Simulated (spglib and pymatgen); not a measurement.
Space group P4/mmm (No. 123); a = 4.0084 Å, b = 4.0084 Å, c = 7.0635 Å, α = 90.00°, β = 90.00°, γ = 90.00°

| atom | site | symmetry | x | y | z |
|---|---|---|---|---|---|
| Cd | 1c | 4/mmm | 0.5000 | 0.5000 | 0.0000 |
| As | 1b | 4/mmm | 0.0000 | 0.0000 | 0.5000 |
| Pd | 4i | 2mm. | 0.0000 | 0.5000 | 0.2898 |
| Pd | 1a | 4/mmm | 0.0000 | 0.0000 | 0.0000 |

All Pd atoms are moved by 0.15 Å along [010], the rest is kept.

Task: What space group results, and how do the sites split?

Result: Orthorhombic, point group mm2 (order 4, from 16), Pearson symbol oP7. Geometry alone; nothing is said of energy. Sites in one of the equivalent settings:

Space group Pmm2 (No. 25); a = 4.008 Å, b = 7.064 Å, c = 4.008 Å, α = 90.00°, β = 90.00°, γ = 90.00°

```json
[
 {"atom": "Cd", "site": "1c", "symmetry": "mm2", "x": "0.5000", "y": "0.0000", "z": "0.5000"},
 {"atom": "As", "site": "1b", "symmetry": "mm2", "x": "0.0000", "y": "0.5000", "z": "0.0000"},
 {"atom": "Pd", "site": "2g", "symmetry": "m..", "x": "0.0000", "y": "0.2898", "z": "0.4626"},
 {"atom": "Pd", "site": "2h", "symmetry": "m..", "x": "0.5000", "y": "0.2898", "z": "0.9626"},
 {"atom": "Pd", "site": "1a", "symmetry": "mm2", "x": "0.0000", "y": "0.0000", "z": "0.9626"}
]
```

The structure is the DFT-relaxed one (GGA, GGA+U or r2SCAN) of Materials Project entry mp-1025294. By spglib and pymatgen, symprec 0.01 Å.
